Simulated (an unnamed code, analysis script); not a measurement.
**Integrating the holding field of Ni3Sb**

Runs at fixed total moment give both an energy and the field that holds the moment. Check by hand that one is the integral of the other for Ni3Sb, and predict a withheld energy.

Method: PBE, PAW set soft_1, in the unnamed code.

## Step 1: The starting structure

The structure is cubic, space group Pm-3m (No. 221). The conventional cell has a = 3.691 Å, b = 3.691 Å, c = 3.691 Å, α = 90.00°, β = 90.00°, γ = 90.00°. Nearest to Ni lie 4 Sb at 2.61 Å and 8 Ni at 2.61 Å. Nearest to Sb lie 12 Ni at 2.61 Å. Farther neighbours are not listed.

The cell comes from the Materials Project, a database of computed structures, and the real compound, where it exists, may take another one.

The cell of this run holds 4 atoms, 3 of them with a starting moment; values «a cell» refer to the cell of the run in question.

## Step 2: One of the runs

Contents of input.yaml:

```yaml
crystal:
  lattice:
    - [3.6914833467, 0.0, 0.0]
    - [0.0, 3.6914833467, 0.0]
    - [0.0, 0.0, 3.6914833467]
  atoms:
    - { symbol: Ni, position: [0.0, 0.5, 0.5], spin: 0.0816 }
    - { symbol: Ni, position: [0.5, 0.0, 0.5], spin: 0.0817 }
    - { symbol: Ni, position: [0.5, 0.5, 0.0], spin: 0.0817 }
    - { symbol: Sb, position: [0.0, 0.0, 0.0] }
magnetization:
  spin_polarized: true
  initial_magnetization: 0.245
  spin_locking: { lock_magnetization: hard }
kpoints:
  mp_grid: { grid: [11, 11, 11] }
hamiltonian:
  xc: pbe
  pseudopotentials: { kind: paw, paw: { folder: soft_1 } }
scf:
  occupations: { method: fermi_dirac, width: 0.1 }
  max_iter: 120
  convergence: { dr2_threshold: 1.0e-08 }
  lower_state_search: "off"
basis:
  ecutwfc: 420.0
```

The run is started by

```sh
> dft run input.yaml --threads 1 --pin off --max-ram 2560MiB --backend cpu --events-out ev --progress --plain --runs-dir out
```

Numbers of over 12 decimals in the logs are rounded to 6 here.

The log of the run:

```text
Engine: dft, aarch64-unknown-linux-gnu
Pseudopotentials: kind: paw
Pseudopotential: Ni, paw, valence charge 18, recommended cutoff 420 eV (normal), soft_1/Ni.paw
Pseudopotential: Sb, paw, valence charge 15, recommended cutoff 420 eV (normal), soft_1/Sb.paw
Functional definition: PBE
  parameter kappa = 0.804
  parameter beta = 0.066725
  exchange = pbe_x(kappa = kappa, mu = beta*pi^2/3)
[...]
E_nonlocal   = 43.051987
  E_hartree    = 5202.434949
  E_xc         = -438.963075
  E_vxc        = -530.161600  (∫ρ·V_xc dr)
  E_paw        = -9525.759909  (= ΣΔE_a)
  E_vpaw       = -2174.375345  (= ΣTr[D̂ρ^β])
  E_aug_tail   = 0.002689  (compensation charges beyond the density's cutoff)
  E_ewald      = -10673.206237
  E_smearing   = -0.108506  (= −TS)
  E_closure    = 0.000000  (closes the sum)
  Σ components = -24004.262973   (vs F -24004.262973, Δ=0.00e0)
[key lines of the parts left out:]
SCF converged after 13 iterations
Magnetization: 0.2450 μB (34.6225 up, 34.3775 down)
Free energy (F): -24004.262973 eV
Fermi energy:    18.808649 (↑ 18.838093, ↓ 18.779205) eV
```

Wall time 35 s (1 thread of Arm Neoverse V2, shared host); peak memory 0.6 GiB.

## Step 3: The table

The runs differ in the fixed total moment M alone. Energies count from a run without spin. The field is B = (E_F↑ − E_F↓)/2μB.

| M (μB a cell) | E (meV a cell) | B (T) |
| --- | --- | --- |
| 0.245 | 3.56 | 509 |
| 0.491 | 14.82 | 1088 |
| 0.736 | 34.87 | 1754 |
| 0.982 | 65.09 | 2505 |
| 1.227 | 106.46 | 3347 |
| 1.473 | 160.99 | 4349 |
| 1.718 | 231.45 | 5644 |
| 1.964 | 322.56 | 7165 |
| 2.209 | 435.24 | 8751 |
| 2.455 | ? | 10603 |
| 2.7 | 739.08 | 12984 |

Wanted: E at M = 2.455 μB.

## Step 4: The relation

Moving δN electrons from the down to the up channel costs (E_F↑ − E_F↓) δN and raises M by 2 μB δN, so dE/dM = (E_F↑ − E_F↓)/2μB = B, and one tesla is 0.05788 meV per μB. Between neighbours the trapezoid rule gives ΔE ≈ ½ (B₁ + B₂) ΔM × 0.05788:

| from M | to M | ΔE by the rule (meV) | ΔE of the runs (meV) |
| --- | --- | --- | --- |
| 0.245 | 0.491 | 11.37 | 11.26 |
| 0.491 | 0.736 | 20.15 | 20.05 |
| 0.736 | 0.982 | 30.32 | 30.22 |
| 0.982 | 1.227 | 41.50 | 41.37 |
| 1.227 | 1.473 | 54.80 | 54.53 |
| 1.473 | 1.718 | 70.86 | 70.46 |
| 1.718 | 1.964 | 91.19 | 91.11 |
| 1.964 | 2.209 | 112.85 | 112.68 |
| 2.209 | 2.455 | 137.80 | ? |
| 2.455 | 2.7 | 167.25 | ? |

So E(2.455) ≈ 435.24 + ½ × (8751 + 10603) × 0.246 × 0.05788 = 573.0 meV.

## Step 5: What came out

| Quantity | Value |
| --- | --- |
| predicted energy | 573 meV |
| computed energy | 573 meV |

The rule predicts 573.0 meV, and the run gave 572.6 meV; the trapezoid rule takes B as linear between the points. The field is positive throughout, so E rises with M over the whole range and no moment in it is held without a field. Only parallel starts were used; spin–orbit coupling and spin fluctuations are left out. Energies are free energies at a smearing of 0.1 eV, and with partly filled levels differences shift, at times strongly, as the smearing goes to zero. In doubt: the program's search for lower states was switched off, so a lower magnetic state than those reached may exist.

[Logs and program files are shortened in this print: banners, set-up blocks, solver, clock and traceback lines can be left out without a mark of their own.]

[Logs are printed without paths, hosts, clocks, repeated set-up lines and the standing remarks that a program may print on its own settings, such as how far it seeks lower states.]

[Hosts, paths, dates, database ids (printed as entryN), source tags and the programs' standing remarks are cut or masked in the printed files.]
